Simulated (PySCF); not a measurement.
Gas-phase reaction: PH + H₂ → PH₃

Method: PySCF energies (xtb for GFN2) plus ideal-gas RRHO corrections (1 bar). Table values come from the NASA 1993 polynomials. † marks an energy on the PBE0/def2-TZVP geometry and frequencies; other levels use their own. CCSD(T) freezes the core. 6-31G* has spherical d functions here. Open shells (unrestricted): PH (multiplicity 3); the rest are closed-shell singlets. GFN2 has no spin-polarisation term. B3LYP is the form with VWN-RPA correlation. CCSD(T) isn't extrapolated to the basis-set limit; its ΔH°(298 K) is -207.1 kJ in def2-SVP and -220.5 kJ in def2-TZVPP. The harmonic model lacks anharmonicity and excited electronic states, which grow with temperature; levels with a mode under 35 cm⁻¹ are left out. The table's entry may be an old estimate for PH (not checked at source).

ΔH° and ΔS° at 298 K: table -231 kJ, -117 J/K; B3LYP/6-31G* -215 kJ, -116 J/K; CCSD(T)/def2-SVP† -207 kJ, -116 J/K; CCSD(T)/def2-TZVPP† -220 kJ, -116 J/K; GFN2-xTB -302 kJ, -117 J/K.

### Question
With the heat capacities included, give log10 K at 800, 1000, 1200, 1600, 2500 K for each.

### Answer
| T (K) | table | B3LYP/6-31G* | CCSD(T)/def2-SVP† | CCSD(T)/def2-TZVPP† | GFN2-xTB |
|---|---|---|---|---|---|
| 800 | 8.7 | 7.6 | 7.2 | 8.0 | 13.3 |
| 1000 | 5.6 | 4.8 | 4.4 | 5.1 | 9.2 |
| 1200 | 3.5 | 2.8 | 2.5 | 3.1 | 6.6 |
| 1600 | 1.0 | 0.4 | 0.2 | 0.7 | 3.2 |
| 2500 | -1.8 | -2.1 | -2.2 | -1.9 | -0.3 |
Ten kJ in ΔG° is worth 0.65 decades in K at 800 K and 0.21 at 2500 K. Holding ΔH° and ΔS° at their 298 K values would give -1.3 (table), -1.6 (B3LYP/6-31G*), -1.8 (CCSD(T)/def2-SVP†) at 2500 K.
